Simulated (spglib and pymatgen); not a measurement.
Ag$_{2}$WO$_{4}$ structure problem

Space group Pnn2 (No. 34); a = 5.9504 Å, b = 11.1640 Å, c = 12.3045 Å, α = β = γ = 90.00°

| atom | site | symmetry | x | y | z |
|---|---|---|---|---|---|
| Ag | 4c | 1 | 0.0132 | 0.2458 | 0.1730 |
| Ag | 4c | 1 | 0.0204 | 0.2378 | 0.8183 |
| Ag | 2a | ..2 | 0.0000 | 0.0000 | 0.9896 |
| Ag | 2a | ..2 | 0.0000 | 0.0000 | 0.6542 |
| Ag | 2a | ..2 | 0.0000 | 0.0000 | 0.3163 |
| Ag | 2b | ..2 | 0.0000 | 0.5000 | 0.0052 |
| W | 4c | 1 | 0.0359 | 0.2494 | 0.4947 |
| W | 2b | ..2 | 0.0000 | 0.5000 | 0.3523 |
| W | 2b | ..2 | 0.5000 | 0.0000 | 0.1415 |
| O | 4c | 1 | 0.6985 | 0.1334 | 0.1073 |
| O | 4c | 1 | 0.2005 | 0.3657 | 0.3844 |
| O | 4c | 1 | 0.3142 | 0.0794 | 0.2342 |
| O | 4c | 1 | 0.1921 | 0.5751 | 0.2596 |
| O | 4c | 1 | 0.2889 | 0.1539 | 0.4984 |
| O | 4c | 1 | 0.1497 | 0.5872 | 0.4958 |
| O | 4c | 1 | 0.3646 | 0.3114 | 0.1077 |
| O | 4c | 1 | 0.1276 | 0.8109 | 0.3797 |

Primitive lattice vectors (Å):
```
 5.9505   0.0000   0.0000
 0.0000  11.1640   0.0000
 0.0000   0.0000  12.3045
```

Q: Compute the reciprocal basis b1, b2, b3 (a_i·b_j = 2π δ_ij).

A: rows in 1/Å:
```
1.0559  0.0000  0.0000
0.0000  0.5628  0.0000
0.0000  0.0000  0.5106
```

Zone volume 0.3035 Å⁻³.

Q: Reduce the Γ-centred 6×4×4 Monkhorst–Pack mesh by symmetry and time reversal: how many points are left?

A: 36 of 96.

Structure: Materials Project mp-637188, relaxed with DFT. Analysis: spglib and pymatgen, 0.01 Å.
